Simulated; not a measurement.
# NaVO2F2 (P2_1): the host for defect calculations

Aim: the runs on the perfect crystal NaVO2F2 (P2_1) that a defect calculation needs first.

Program: an electronic-structure code. Level of theory: plane-wave PAW DFT, PBEsol; relaxation of the host's cell and atoms; PAW set soft_1, in the first sound run; inputs show where later runs differ. Results are calculated unless marked as measured.

## (1) Set-up

Symmetry: P2_1, No. 4, monoclinic system. The conventional cell has a = 6.563 Å, b = 3.576 Å, c = 7.322 Å, α = 90.00°, β = 110.05°, γ = 90.00°. Nearest to Na lie 5 F at 2.29 to 2.40 Å and 1 O at 2.38 Å. V has 3 O at 1.62 to 1.92 Å and 2 F at 1.89 to 1.94 Å nearest. Nearest to O lie 1 V at 1.62 Å and 1 Na at 2.38 Å. O has 2 V at 1.81 to 1.92 Å nearest. Nearest to F lie 1 V at 1.94 Å and 3 Na at 2.38 to 2.40 Å. Nearest to F lie 1 V at 1.89 Å and 2 Na at 2.29 to 2.30 Å. Farther neighbours and most contacts between anions are not listed.

## (2) Host cell relaxation

Lattice and positions are set free, within the symmetry that the program keeps.

Input file cell/input.yaml:

```yaml
crystal:
  lattice:
    - [6.5628628, 0.0, 0.0]
    - [0.0, 3.575516, 0.0]
    - [-2.5096914, 0.0, 6.8780168]
  atoms:
    - { symbol: Na, position: [0.364776, 0.726351, 0.784949] }
    - { symbol: Na, position: [0.635224, 0.226351, 0.215051] }
    - { symbol: V, position: [0.861435, 0.256189, 0.78523] }
    - { symbol: V, position: [0.138565, 0.756189, 0.21477] }
    - { symbol: O, position: [0.714794, 0.262891, 0.556697] }
    - { symbol: O, position: [0.285206, 0.762891, 0.443303] }
    - { symbol: O, position: [0.905155, 0.739362, 0.85988] }
    - { symbol: O, position: [0.094845, 0.239362, 0.14012] }
    - { symbol: F, position: [0.378988, 0.728292, 0.117409] }
    - { symbol: F, position: [0.621012, 0.228292, 0.882591] }
    - { symbol: F, position: [0.13656, 0.227823, 0.75669] }
    - { symbol: F, position: [0.86344, 0.727823, 0.24331] }
basis:
  ecutwfc: 420
  xc_grid: 2
hamiltonian:
  xc: pbesol
  pseudopotentials: { kind: paw, paw: { folder: soft_1 }, xc_functional: pbe }
kpoints:
  mp_grid: { grid: [5, 8, 4] }
scf:
  occupations: { method: fixed }
  max_iter: 100
relax:
  f_tol: 0.005
  max_steps: 60
  cell: {}
output:
  forces: true
  stress: true
checkpoint:
  write: "../cell.run"
  compress: false
  write_wavefunctions: false
  write_every: 100000
```

Started as:

```
$ dft run input.yaml --threads 4 --pin off --max-ram 15073MiB --backend cpu --events-out ev --progress --plain --runs-dir out
```

Numbers of over 12 decimals in the logs are rounded to 6 here.

The log of the run:

```text
[... repeated set-up lines and file paths are left out, and long positions are rounded to six places ...]
Engine: dft, aarch64-unknown-linux-gnu
Pseudopotentials: kind: paw
Pseudopotential: Na, paw, valence charge 9, recommended cutoff 420 eV (normal), soft_1/Na.paw
Pseudopotential: V, paw, valence charge 13, recommended cutoff 420 eV (normal), soft_1/V.paw
Pseudopotential: O, paw, valence charge 6, recommended cutoff 420 eV (normal), soft_1/O.paw
Pseudopotential: F, paw, valence charge 7, recommended cutoff 420 eV (normal), soft_1/F.paw
Functional definition: PBEsol
  exchange = pbesol_x
  correlation = pbesol_c
Crystal: 12 atoms, lattice volume = 161.397 Å³
Basis set: ecut = 420 eV, 3125 PW (Γ), exchange–correlation on 90×48×100 points (8 copies of the dense FFT grid, shifted against one another)
Bands: 60, of which v1, the nominal top of the filled ones, is band 48 counted from 1 (47 counted from 0)
Symmetry: 2 space group operations
Space group: P21 (ITA 4), of the structure as read, at distance tolerance 5.4e-5 Å
k-points: 55 of 160 (time reversal used)
Non-local potential: Na, projectors of the file, l = 0: 3, l = 1: 2, l = 2: 1
Non-local potential: V, projectors of the file, l = 0: 3, l = 1: 2, l = 2: 3, l = 3: 1
Non-local potential: O, projectors of the file, l = 0: 2, l = 1: 2, l = 2: 1
Non-local potential: F, projectors of the file, l = 0: 2, l = 1: 2, l = 2: 1
PAW form: soft (Blöchl's): semilocal exchange-correlation on the pseudo side does not see the compensation charge
PAW frozen core: Na, regenerated for the run's functional, and the local potential with it (the file was generated under x = pbe(κ = 0.804, μ = 0.219515), c = pbe(β = 0.066725))
PAW frozen core: V, regenerated for the run's functional, and the local potential with it (the file was generated under x = pbe(κ = 0.804, μ = 0.219515), c = pbe(β = 0.066725))
PAW frozen core: O, regenerated for the run's functional, and the local potential with it (the file was generated under x = pbe(κ = 0.804, μ = 0.219515), c = pbe(β = 0.066725))
PAW frozen core: F, regenerated for the run's functional, and the local potential with it (the file was generated under x = pbe(κ = 0.804, μ = 0.219515), c = pbe(β = 0.066725))
PAW one-centre angular grid: Na, 110 points (default); XC on 64 Gauss nodes
PAW one-centre angular grid: V, 590 points (default); XC on 64 Gauss nodes
PAW one-centre angular grid: O, 110 points (default); XC on 64 Gauss nodes
PAW one-centre angular grid: F, 110 points (default); XC on 64 Gauss nodes
Initial density: superposition of atomic densities (chi_scale 0.1, normalization cell, long waves kept (reshape's long-wave potential 0.11 eV rms))
Initial wavefunctions: pseudopotential atomic-orbital guess
Functional: x = pbesol(κ = 0.804, μ = 0.123457), c = pbesol(β = 0.046)
SCF iter   1: F=—  HF=-14194.445369 eV  |F-HF|=—  |Δ(HF+E_count)|=         —  Δρ=3.38e-1  dr2=2.40e2  ethr=3.10e-3  ⟨swp⟩=4.0  Hψ=9801  notcnv=0  defer=308
preconditioner: auto → Resta (q_TF=auto, 2.502 Å⁻¹)  ε∞=6.9  [insulator: Δε(μ)=0.026 eV  Ē_g=9.646 eV  n_scr=42 (ndim 8)  ℏωp=23.4 eV  f_vac=0.067  ε∞_Penn≈6.9]
SCF iter   2: F=—  HF=-14204.493883 eV  |F-HF|=—  |Δ(HF+E_count)|=    1.00e1  Δρ=2.70e-1  dr2=1.00e2  ethr=3.10e-3  ⟨swp⟩=4.6  Hψ=10181  notcnv=0  defer=419
SCF iter   3: F=—  HF=-14181.477398 eV  |F-HF|=—  |Δ(HF+E_count)|=    2.30e1  Δρ=1.11e-1  dr2=1.64e1  ethr=3.10e-3  ⟨swp⟩=4.0  Hψ=7113  notcnv=0  defer=525
SCF iter   4: F=—  HF=-14177.597886 eV  |F-HF|=—  |Δ(HF+E_count)|=    3.88e0  Δρ=2.70e-2  dr2=1.27e0  ethr=3.10e-3  ⟨swp⟩=3.0  Hψ=6464  notcnv=0  defer=323
automatic band count: iteration 4 solves 57 bands in place of 60: the levels show a gap, and the empty bands left out lie too high to hold charge; the band table lists the bands solved (type scf.n_extra_bands for more)
SCF iter   5: F=—  HF=-14177.405027 eV  |F-HF|=—  |Δ(HF+E_count)|=   1.93e-1  Δρ=1.42e-2  dr2=4.64e-1  ethr=1.32e-3  ⟨swp⟩=3.0  Hψ=6216  notcnv=0  defer=133
automatic band count: iteration 5 solves 56 bands in place of 57: the levels show a gap, and the empty bands left out lie too high to hold charge; the band table lists the bands solved (type scf.n_extra_bands for more)
SCF iter   6: F=—  HF=-14177.400421 eV  |F-HF|=—  |Δ(HF+E_count)|=   4.61e-3  Δρ=1.49e-2  dr2=4.27e-1  ethr=4.83e-4  ⟨swp⟩=2.0  Hψ=4686  notcnv=0  defer=252
SCF iter   7: F=—  HF=-14177.361249 eV  |F-HF|=—  |Δ(HF+E_count)|=   3.92e-2  Δρ=6.30e-3  dr2=7.47e-2  ethr=4.45e-4  ⟨swp⟩=2.0  Hψ=3632  notcnv=0  defer=328
SCF iter   8: F=—  HF=-14177.358276 eV  |F-HF|=—  |Δ(HF+E_count)|=   2.97e-3  Δρ=2.58e-3  dr2=8.41e-3  ethr=7.78e-5  ⟨swp⟩=2.0  Hψ=4140  notcnv=0  defer=330
SCF iter   9: F=—  HF=-14177.357867 eV  |F-HF|=—  |Δ(HF+E_count)|=   4.10e-4  Δρ=5.62e-4  dr2=7.27e-4  ethr=8.76e-6  ⟨swp⟩=2.0  Hψ=4344  notcnv=0  defer=330
SCF iter  10: F=—  HF=-14177.358248 eV  |F-HF|=—  |Δ(HF+E_count)|=   3.82e-4  Δρ=3.93e-4  dr2=3.29e-4  ethr=7.58e-7  ⟨swp⟩=2.0  Hψ=4426  notcnv=0  defer=330
SCF iter  11: F=—  HF=-14177.358272 eV  |F-HF|=—  |Δ(HF+E_count)|=   2.39e-5  Δρ=2.86e-4  dr2=1.13e-4  ethr=3.43e-7  ⟨swp⟩=2.0  Hψ=4376  notcnv=0  defer=308
SCF iter  12: F=—  HF=-14177.358263 eV  |F-HF|=—  |Δ(HF+E_count)|=   9.30e-6  Δρ=7.94e-5  dr2=1.25e-5  ethr=1.18e-7  ⟨swp⟩=2.0  Hψ=4264  notcnv=0  defer=132
SCF iter  13: F=—  HF=-14177.358316 eV  |F-HF|=—  |Δ(HF+E_count)|=   5.31e-5  Δρ=1.73e-5  dr2=1.17e-6  ethr=1.31e-8  ⟨swp⟩=2.0  Hψ=4718  notcnv=0  defer=132
SCF iter  14: F=—  HF=-14177.358317 eV  |F-HF|=—  |Δ(HF+E_count)|=   6.46e-7  Δρ=1.33e-5  dr2=3.68e-7  ethr=1.22e-9  ⟨swp⟩=2.0  Hψ=4250  notcnv=0  defer=132
SCF iter  15: F=-14177.358317 eV  HF=-14177.358317 eV  |F-HF|=2.58e-8  |Δ(HF+E_count)|=   9.22e-8  Δρ=7.20e-6  dr2=8.37e-8  ethr=1.04e-10  ⟨swp⟩=3.0  Hψ=11294  notcnv=0
SCF 1 converged in 15 iterations: F = -14177.358317 eV  dr2 = 8.37e-8
  greatest PAW one-centre occupation: 1.000 electrons in one spin orbital (limit 2), on the V atom at site 3 (counted from 0), in its partial waves of l = 0
relax step   1: F+E_penalty+E_count = -14177.35831676 eV  Δ(F+E_penalty+E_count) = +0.000e0 eV  max|allowed force component| = 1.639e0 eV/Å  Δτ_max = 0.0000 Å  P = -6.312 GPa  Ω = 161.397 Å³  (15 SCF iters, dr2 threshold 1.00e-7 eV, accepted)
[... the SCF cycles and remarks between the steps are left out from here to the last step ...]
[...]
relax step   7: F+E_penalty+E_count = -14177.56648648 eV  Δ(F+E_penalty+E_count) = +1.600e-3 eV  max|allowed force component| = 1.062e-1 eV/Å  Δτ_max = 0.0289 Å  P = +0.003 GPa  Ω = 154.828 Å³  energy of the carried Pulay correction = +1.803e-2 eV  (9 SCF iters, dr2 threshold 5.41e-8 eV, rejected (line search))
relax step   8: F+E_penalty+E_count = -14177.56854842 eV  Δ(F+E_penalty+E_count) = -4.620e-4 eV  max|allowed force component| = 6.545e-3 eV/Å  Δτ_max = 0.0138 Å  P = +0.001 GPa  Ω = 154.627 Å³  energy of the carried Pulay correction = +1.859e-2 eV  (13 SCF iters, accepted)
relax step   9: F+E_penalty+E_count = -14177.56852530 eV  Δ(F+E_penalty+E_count) = +2.311e-5 eV  max|allowed force component| = 7.641e-3 eV/Å  Δτ_max = 0.0016 Å  P = +0.009 GPa  Ω = 154.645 Å³  energy of the carried Pulay correction = +1.854e-2 eV  (8 SCF iters, dr2 threshold 2.68e-9 eV, accepted)
relax step  10: F+E_penalty+E_count = -14177.56842607 eV  Δ(F+E_penalty+E_count) = +9.923e-5 eV  max|allowed force component| = 1.006e-2 eV/Å  Δτ_max = 0.0017 Å  P = -0.020 GPa  Ω = 154.685 Å³  energy of the carried Pulay correction = +1.843e-2 eV  (9 SCF iters, dr2 threshold 3.65e-9 eV, accepted)
relax step  11: F+E_penalty+E_count = -14177.56839398 eV  Δ(F+E_penalty+E_count) = +3.209e-5 eV  max|allowed force component| = 3.119e-2 eV/Å  Δτ_max = 0.0019 Å  P = +0.028 GPa  Ω = 154.690 Å³  energy of the carried Pulay correction = +1.841e-2 eV  (8 SCF iters, dr2 threshold 6.32e-9 eV, rejected (line search))
relax step  12: F+E_penalty+E_count = -14177.56851530 eV  Δ(F+E_penalty+E_count) = -8.923e-5 eV  max|allowed force component| = 5.017e-3 eV/Å  Δτ_max = 0.0006 Å  P = -0.005 GPa  Ω = 154.655 Å³  energy of the carried Pulay correction = +1.851e-2 eV  (10 SCF iters, accepted)
relax step  13: F+E_penalty+E_count = -14177.56846963 eV  Δ(F+E_penalty+E_count) = +4.567e-5 eV  max|allowed force component| = 1.216e-3 eV/Å  Δτ_max = 0.0006 Å  P = +0.003 GPa  Ω = 154.672 Å³  energy of the carried Pulay correction = +1.846e-2 eV  (8 SCF iters, dr2 threshold 1.57e-9 eV, accepted)
relax step  14: F+E_penalty+E_count = -14177.55431550 eV  Δ(F+E_penalty+E_count) = +1.415e-2 eV  max|allowed force component| = 2.325e-3 eV/Å  Δτ_max = 0.0000 Å  P = -0.173 GPa  Ω = 154.672 Å³  stress off target by 2.17e-1 GPa  SCF on the basis re-selected at this cell (its energy is not comparable with the rows above)  (8 SCF iters)
relax step  15: F+E_penalty+E_count = -14177.55635426 eV  Δ(F+E_penalty+E_count) = -2.039e-3 eV  max|allowed force component| = 1.059e-2 eV/Å  Δτ_max = 0.0062 Å  P = +0.009 GPa  Ω = 154.066 Å³  energy of the carried Pulay correction = +1.669e-3 eV  (8 SCF iters, dr2 threshold 1.18e-7 eV, accepted)
relax step  16: F+E_penalty+E_count = -14177.55640965 eV  Δ(F+E_penalty+E_count) = -5.539e-5 eV  max|allowed force component| = 2.713e-3 eV/Å  Δτ_max = 0.0012 Å  P = -0.002 GPa  Ω = 154.052 Å³  energy of the carried Pulay correction = +1.707e-3 eV  (8 SCF iters, dr2 threshold 7.01e-9 eV, accepted)
iter 1 solved again at ethr=9.33e-8 eV; its pass at ethr=3.10e-3 eV (dr2=8.96e-5 eV) is discarded
SCF iter   1: F=—  HF=-14177.554685 eV  |F-HF|=—  |Δ(HF+E_count)|=         —  Δρ=3.16e-5  dr2=2.40e-7  ethr=9.33e-8  ⟨swp⟩=3.9  Hψ=18129  notcnv=0  defer=550
SCF iter   2: F=—  HF=-14177.554746 eV  |F-HF|=—  |Δ(HF+E_count)|=   6.11e-5  Δρ=1.86e-5  dr2=3.27e-7  ethr=2.51e-10  ⟨swp⟩=3.0  Hψ=6355  notcnv=0  defer=309
SCF iter   3: F=—  HF=-14177.554746 eV  |F-HF|=—  |Δ(HF+E_count)|=   4.98e-8  Δρ=1.44e-5  dr2=2.35e-7  ethr=2.51e-10  ⟨swp⟩=2.0  Hψ=4316  notcnv=0  defer=309
SCF iter   4: F=—  HF=-14177.554746 eV  |F-HF|=—  |Δ(HF+E_count)|=  5.49e-10  Δρ=3.23e-6  dr2=5.87e-9  ethr=2.45e-10  ⟨swp⟩=2.0  Hψ=3873  notcnv=0  defer=309
SCF iter   5: F=—  HF=-14177.554746 eV  |F-HF|=—  |Δ(HF+E_count)|=   3.27e-9  Δρ=9.27e-7  dr2=7.99e-10  ethr=6.12e-12  ⟨swp⟩=2.0  Hψ=4217  notcnv=0  defer=309
SCF iter   6: F=—  HF=-14177.554746 eV  |F-HF|=—  |Δ(HF+E_count)|=  2.84e-10  Δρ=4.30e-7  dr2=2.48e-10  ethr=1.00e-12  ⟨swp⟩=2.0  Hψ=4535  notcnv=0  defer=309
SCF iter   7: F=-14177.554746 eV  HF=-14177.554746 eV  |F-HF|=1.82e-11  |Δ(HF+E_count)|=  5.28e-11  Δρ=1.46e-7  dr2=3.43e-11  ethr=1.00e-12  ⟨swp⟩=4.0  Hψ=9671  notcnv=0
SCF 17 converged in 7 iterations: F = -14177.554746 eV  dr2 = 3.43e-11
relax step  17: F+E_penalty+E_count = -14177.55474623 eV  Δ(F+E_penalty+E_count) = +1.663e-3 eV  max|allowed force component| = 2.811e-3 eV/Å  Δτ_max = 0.0000 Å  P = -0.014 GPa  Ω = 154.052 Å³  stress off target by 3.30e-2 GPa  SCF on the basis re-selected at this cell (its energy is not comparable with the rows above)  (7 SCF iters)
basis re-selected at this cell: Δ(F+E_penalty+E_count) = +1.663e-3 eV, ΔP = -0.012 GPa vs the last step (what re-selecting the basis moved, of the pressure what is left beyond the Pulay correction that the steps carried, after the strain that the cell walked [...]
SCF converged after 7 iterations
Free energy (F): -14177.554746 eV
Harris-Foulkes:  -14177.554746 eV  (|F-HF|=1.82e-11)
Internal energy: -14177.554746 eV  (E = F + TS)
E sigma→0 (E₀):  -14177.554746 eV
Fermi energy:    2.814916 eV
--- Per-component energies (eV) ---
  E_band       = -1283.883431
  E_kinetic    = 2271.693438
  E_local      = -10796.277385  (includes V_loc(G=0)·N_el)
  E_nonlocal   = 1274.813982
  E_hartree    = 4086.768577
  E_xc         = -885.533018
  E_vxc        = -1135.892620  (∫ρ·V_xc dr)
  E_paw        = -4177.790373  (= ΣΔE_a)
  E_vpaw       = -1071.765673  (= ΣTr[D̂ρ^β])
  E_aug_tail   = 0.007923  (compensation charges beyond the density's cutoff)
  E_ewald      = -5951.957559
  E_core_change = 0.719669  (= ΣΔE_core)
  E_smearing   = -0.000000  (= −TS)
  E_closure    = 0.000000  (closes the sum)
  Σ components = -14177.554746   (vs F -14177.554746, Δ=0.00e0)
--- Forces (eV/Å), atoms counted from 1 ---
  atom   1  Na    -0.00001027    -0.00011126    -0.00030725
  atom   2  Na     0.00001027    -0.00011126     0.00030725
  atom   3  V      0.00141395    -0.00053118     0.00281059
  atom   4  V     -0.00141395    -0.00053118    -0.00281059
  atom   5  O     -0.00140317    -0.00022716    -0.00236815
  atom   6  O      0.00140317    -0.00022716     0.00236815
  atom   7  O     -0.00044190    -0.00008121    -0.00248894
  atom   8  O      0.00044190    -0.00008121     0.00248894
  atom   9  F     -0.00250355     0.00046439     0.00041363
  atom  10  F      0.00250355     0.00046439    -0.00041363
  atom  11  F     -0.00200761     0.00048446     0.00050654
  atom  12  F      0.00200761     0.00048446    -0.00050654
  max |Σ_I F_I| component: 3.91e-6 eV/Å
--- Stress (GPa, compression-positive) ---
       -0.024193       0.000000       0.012120
        0.000000      -0.000735       0.000000
        0.012120       0.000000      -0.016322
  P = ⅓ Tr σ = -0.0137 GPa (-0.137 kbar)
--- Relaxed structure (15 steps of the walk, 13 accepted, 2 SCFs on fresh bases) ---
  F+E_penalty+E_count = -14177.55474623 eV   max|allowed force component| = 2.811e-3 eV/Å   (the final SCF, on the basis selected at the relaxed cell)
  cell:  # Å, volume = 154.0523 Å³
    - [6.402927, 0.0, 0.029599]
    - [0.0, 3.547779, 0.0]
    - [-2.417511, 0.0, 6.770439]
  atoms:
    - { symbol: Na, position: [0.371345, 0.723789, 0.781863] }
    - { symbol: Na, position: [0.628655, 0.223789, 0.218137] }
    - { symbol: V, position: [0.867187, 0.266548, 0.790005] }
    - { symbol: V, position: [0.132813, 0.766548, 0.209995] }
    - { symbol: O, position: [0.721231, 0.269326, 0.563124] }
    - { symbol: O, position: [0.278769, 0.769326, 0.436876] }
    - { symbol: O, position: [0.908523, 0.737236, 0.861934] }
    - { symbol: O, position: [0.091477, 0.237236, 0.138066] }
    - { symbol: F, position: [0.373379, 0.722120, 0.111395] }
    - { symbol: F, position: [0.626621, 0.222120, 0.888605] }
    - { symbol: F, position: [0.143111, 0.221889, 0.761906] }
    - { symbol: F, position: [0.856889, 0.721889, 0.238094] }
```

Run time: 3.6 min. Hardware: 4 threads of Arm Neoverse V2, shared host; peak memory 0.8 GiB.

Relaxation path:

| step | energy less that of the first step (eV) | largest force component (eV/Å) | pressure (GPa) | volume (Å³) |
| --- | --- | --- | --- | --- |
| 1 | 0.0000 | 1.6389 | -6.31 | 161.40 |
| 2 | -0.1686 | 0.6268 | -2.49 | 157.15 |
| 3 | -0.2036 | 0.1111 | 0.19 | 154.31 |
| 4 | -0.2058 | 0.0957 | -0.05 | 154.84 |
| 5 | -0.2080 | 0.0465 | -0.03 | 154.67 |
| 6 | -0.2098 | 0.0178 | 0.04 | 154.53 |
| 7 | -0.2082 | 0.1062 | 0.00 | 154.83 |
| 8 | -0.2102 | 0.0065 | 0.00 | 154.63 |
| 9 | -0.2102 | 0.0076 | 0.01 | 154.65 |
| 10 | -0.2101 | 0.0101 | -0.02 | 154.68 |
| 11 | -0.2101 | 0.0312 | 0.03 | 154.69 |
| 12 | -0.2102 | 0.0050 | 0.00 | 154.65 |
| 13 | -0.2102 | 0.0012 | 0.00 | 154.67 |
| 14 | -0.1960 | 0.0023 | -0.17 | 154.67 |
| 15 | -0.1980 | 0.0106 | 0.01 | 154.07 |
| 16 | -0.1981 | 0.0027 | 0.00 | 154.05 |
| 17* | -0.1964 | 0.0028 | -0.01 | 154.05 |

Relaxation steps marked * repeat the geometry before them on a plane-wave basis chosen anew for their cell, so energy and pressure can jump there. The log counts 2 steps on a newly chosen plane-wave basis, not all of them marked here; energy and pressure can jump at such steps. Relaxation steps 7, 11 were tried and not accepted.

The run keeps the 2 symmetry operations that it works with, so distortions that break them were not tested.

| cell as run | before | after | change |
| --- | --- | --- | --- |
| a (Å) | 6.563 | 6.403 | -2.4 % |
| b (Å) | 3.576 | 3.548 | -0.8 % |
| c (Å) | 7.322 | 7.189 | -1.8 % |
| β (°) | 110.05 | 109.39 | -0.6 % |
| volume (Å³/atom) | 13.45 | 12.84 | -4.6 % |

The atoms that moved most (Å, as changes of fractional coordinates times the final cell):

| atom | dx | dy | dz | length |
| --- | --- | --- | --- | --- |
| O6 | -0.026 | 0.023 | -0.044 | 0.056 |
| O5 | 0.026 | 0.023 | 0.044 | 0.056 |
| V4 | -0.025 | 0.037 | -0.032 | 0.055 |
| V3 | 0.025 | 0.037 | 0.032 | 0.055 |
| Na1 | 0.050 | -0.009 | -0.021 | 0.054 |
| Na2 | -0.050 | -0.009 | 0.021 | 0.054 |
| F10 | 0.021 | -0.022 | 0.041 | 0.051 |
| F9 | -0.021 | -0.022 | -0.041 | 0.051 |

Numbers from this step:

```
pressure : -0.01375 GPa
```

The relaxation ends with a largest force component of 0.0028 eV/Å and a pressure of -0.01 GPa.

(Continued in part 2 of 4.)

[Logs are printed without paths, hosts, clocks, repeated set-up lines and the standing remarks that a program may print on its own settings, such as how far it seeks lower states.]

[Hosts, paths, dates, database ids (printed as entryN), source tags and the programs' standing remarks are cut or masked in the printed files.]

[Runs of the host that timed out are not shown.]

[For some hosts the program warned that the k-mesh of the response run may be too coarse for force constants and the static dielectric constant; such warnings are not always shown.]
